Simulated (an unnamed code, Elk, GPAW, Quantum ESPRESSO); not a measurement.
# Code comparison for ScCo (P1, 2 atoms in the cell)

Self-consistent single point, at a second geometry (lattice scaled by 0.98). First geometry:

```yaml
crystal:
  lattice:
    - [3.14226, 0.00000, 0.00000]
    - [0.00000, 3.14226, 0.00000]
    - [0.00000, 0.00000, 3.14226]
  atoms:
    - { symbol: Sc, position: [0.50495, 0.49633, 0.49719], spin: 1.0 }
    - { symbol: Co, position: [0.99505, 0.00367, 0.00281], spin: 3.0 }
```
(The spins are starting values, not results.)

Shared settings, as the unnamed code writes them: kpoints.mp_grid.grid = 6 6 6; scf.occupations.method = fermi_dirac; scf.occupations.width = 0.136 eV. Potentials and cutoffs stand in the table.

```csv
code,model,ΔF from the first geometry (meV/atom),pressure (GPa),largest force (eV/Å),size of the net moment (μB/atom),cutoff
GPAW,"PBEsol, GPAW PAW datasets PBEsol (made by gpaw-setup)",-18.2,0.18,0.198,0.12,800 eV
Quantum ESPRESSO,"PBEsol, GBRV 1.5 ultrasoft (PBESOL) pseudopotentials",-21.6,-0.72,0.194,0.10,50 Ry
unnamed code,"PBEsol, PAW files made with PBE",-20.1,-0.11,0.193,0.13,default
Elk,"PBEsol, all-electron FP-LAPW, Elk's shipped species files, default APW+lo basis",-18.6,–,–,0.11,default
```

A dash marks a value that a program does not give, or that is left out as unsure.

On the unnamed code's run: the moments shrank to a small part of their start, a low-spin state that need not be the lowest. The program warned that a starting moment was not kept.

The spread over the programs that give each value: ΔF from the first geometry within 3.4 meV/atom; pressure within 0.90 GPa; largest force within 0.005 eV/Å; size of the net moment within 0.03 μB/atom.

Elk treats all electrons, but the usual bases taken here (sphere radii, linearisation, local orbitals, empty states) were not tested for convergence, so the values are no reference for the others. The unnamed code's pressure is given at a fixed set of plane waves, as the other plane-wave codes print theirs; with its correction for the finite basis it is -0.08 GPa.

The shared mesh is coarse (it stands for a supercell whose shortest vector is 18 Å), so the values are not converged in it.

The starting cell comes from a database of computed structures (which also holds hypothetical and non-ambient phases and stackings), without a prior relaxation at this level. Its atoms were displaced at random from the sites of space group no. 221. For this run, on top of that: lattice scaled by 0.98.

Keys are those of the unnamed code.
